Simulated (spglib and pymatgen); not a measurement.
## CeCoGe2 in Cmcm

```cif
data_Ce4Co4Ge8
_chemical_formula_sum 'Ce4 Co4 Ge8'
_space_group_name_H-M_alt 'Cmcm'
_space_group_IT_number 63
_space_group_name_Hall '-C 2c 2'
_cell_length_a 4.16795
_cell_length_b 16.60804
_cell_length_c 4.15637
_cell_angle_alpha 90.000
_cell_angle_beta 90.000
_cell_angle_gamma 90.000
loop_
_atom_site_label
_atom_site_type_symbol
_atom_site_symmetry_multiplicity
_atom_site_Wyckoff_symbol
_atom_site_fract_x
_atom_site_fract_y
_atom_site_fract_z
_atom_site_occupancy
Ce1 Ce 4 c 0.00000 0.11149 0.75000 1
Co1 Co 4 c 0.00000 0.68054 0.25000 1
Ge1 Ge 4 c 0.00000 0.54357 0.25000 1
Ge2 Ge 4 c 0.00000 0.24980 0.25000 1
```

Task: How many optical modes are there at Γ, of which symmetry, and which show in IR and Raman spectra?

Result: Point group mmm, 8 atoms in the primitive cell, 24 modes. Γ = 4Ag + 4B1g + 4B3g + 4B1u + 4B2u + 4B3u. Acoustic: B1u + B2u + B3u. IR active: 3B1u + 3B2u + 3B3u. Raman active: 4Ag + 4B1g + 4B3g. Silent: none. (Labels as in phonopy's character tables, standard setting.)

Structure: Materials Project mp-1079178, relaxed with DFT. Analysis: spglib and pymatgen, 0.01 Å.
